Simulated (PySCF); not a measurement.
Gas-phase reaction: H2Se + 4 CH ⇌ Se(CH3)2 + 2 C

Method: PySCF energies (xtb for GFN2) plus ideal-gas RRHO corrections (1 bar). † marks an energy on the PBE0/def2-TZVP geometry and frequencies; other levels use their own. 6-31G* has spherical d functions here. Open shells (unrestricted): CH (multiplicity 2, electronic degeneracy 4), C (multiplicity 3, electronic degeneracy 9); the rest are closed-shell singlets. GFN2 has no spin-polarisation term. Spin-orbit splitting is ignored; it lowers the true energy and changes the entropy of CH, C. B3LYP is the form with VWN-RPA correlation. Se: all electrons, no relativistic terms. The harmonic model lacks anharmonicity and excited electronic states, which grow with temperature; levels with a mode under 35 cm⁻¹ are left out. Internal rotation in Se(CH3)2 is treated as a harmonic vibration of one conformer, which makes the entropy rough. Warning, spin contamination: CH (BLYP/def2-TZVP†, PBE/def2-SVP, PBE/def2-TZVP†).

ΔH° and ΔS° at 298 K: B3LYP/6-31G* -986 kJ, -334 J/K; BLYP/def2-TZVP† -916 kJ, -335 J/K; GFN2-xTB -928 kJ, -331 J/K; PBE/def2-SVP -1028 kJ, -335 J/K; PBE/def2-TZVP† -1005 kJ, -335 J/K.

**Question.** With the heat capacities included, give log10 K (1 bar) at 500, 600, 800, 1200, 1800 K from B3LYP/6-31G*, BLYP/def2-TZVP†, GFN2-xTB, PBE/def2-SVP, PBE/def2-TZVP†.

**Answer.** 
| T (K) | B3LYP/6-31G* | BLYP/def2-TZVP† | GFN2-xTB | PBE/def2-SVP | PBE/def2-TZVP† |
|---|---|---|---|---|---|
| 500 | 85.4 | 78.0 | 79.5 | 89.8 | 87.4 |
| 600 | 68.2 | 62.0 | 63.2 | 71.8 | 69.8 |
| 800 | 46.6 | 42.0 | 43.0 | 49.4 | 47.8 |
| 1200 | 25.1 | 22.1 | 22.8 | 27.0 | 26.0 |
| 1800 | 11.0 | 8.9 | 9.5 | 12.3 | 11.5 |
